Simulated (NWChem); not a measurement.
System: C$_{3}$H$_{6}$O$_{2}$Si; SMILES O(C1COC=1)[SiH3]

```xyz
12

Si     0.1614    -2.1551     0.1688
O     -0.6149    -0.7928    -0.4391
C     -0.2839     0.4738    -0.1557
C     -0.9203     1.6035     0.1889
O      0.1939     2.4333     0.1819
C      0.9864     1.2899    -0.2079
H      0.0553    -2.1960     1.6574
H     -0.5288    -3.3156    -0.4491
H      1.6042    -2.1363    -0.2193
H     -1.9185     1.9777     0.4173
H      1.4348     1.4387    -1.2030
H      1.7693     1.0764     0.5380
```
Atoms are numbered in this order, from 1.

Program: NWChem. Geometry: optimised at PBE0/def2-SVP. Level B3LYP/def2-SVP: energy and gradient; each run changes one setting, and changes count from the defaults (medium grid, exact Coulomb integrals, symmetry on).

```
setting        size of the energy change (μHa)  largest change of a gradient component (μHa/bohr)
-------------  -------------------------------  -------------------------------------------------
defaults                                  < 10                                               < 30
symmetry off                              < 10                                        other frame
coarse grid                                 50                                                400
Becke weights                             < 10                                                 80
```
